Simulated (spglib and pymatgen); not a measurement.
Space group Fm-3m (No. 225); a = 7.8128 Å, b = 7.8128 Å, c = 7.8128 Å, α = 90.00°, β = 90.00°, γ = 90.00°

| atom | site | symmetry | x | y | z |
|---|---|---|---|---|---|
| Cu | 4b | m-3m | 0.5000 | 0.5000 | 0.5000 |
| Pt | 4a | m-3m | 0.0000 | 0.0000 | 0.0000 |
| Pt | 24d | m.mm | 0.0000 | 0.2500 | 0.2500 |

List the strongest reflections for Co Kα radiation (λ = 1.79026 Å).

Simulated powder pattern, Co Kα, λ = 1.79026 Å (kinematic, ideal powder, no thermal factors, no anomalous dispersion; the 30 strongest lines at most, above 1 %, up to 2θ = 90°):

```json
[
 {"2θ (°)": "22.89", "d (Å)": "4.511", "I/Imax (%)": "4.6", "hkl": "(111)"},
 {"2θ (°)": "26.49", "d (Å)": "3.906", "I/Imax (%)": "2.4", "hkl": "(200)"},
 {"2θ (°)": "37.82", "d (Å)": "2.762", "I/Imax (%)": "2.0", "hkl": "(220)"},
 {"2θ (°)": "44.67", "d (Å)": "2.356", "I/Imax (%)": "2.6", "hkl": "(311)"},
 {"2θ (°)": "46.77", "d (Å)": "2.255", "I/Imax (%)": "100", "hkl": "(222)"},
 {"2θ (°)": "54.55", "d (Å)": "1.953", "I/Imax (%)": "48", "hkl": "(400)"},
 {"2θ (°)": "59.92", "d (Å)": "1.792", "I/Imax (%)": "1.2", "hkl": "(331)"},
 {"2θ (°)": "61.65", "d (Å)": "1.747", "I/Imax (%)": "1.1", "hkl": "(420)"},
 {"2θ (°)": "80.80", "d (Å)": "1.381", "I/Imax (%)": "33", "hkl": "(440)"},
 {"2θ (°)": "85.35", "d (Å)": "1.321", "I/Imax (%)": "1.0", "hkl": "(531)"}
]
```

The structure is the DFT-relaxed one (GGA, GGA+U or r2SCAN) of Materials Project entry mp-12608. (spglib and pymatgen; tolerance 0.01 Å.)
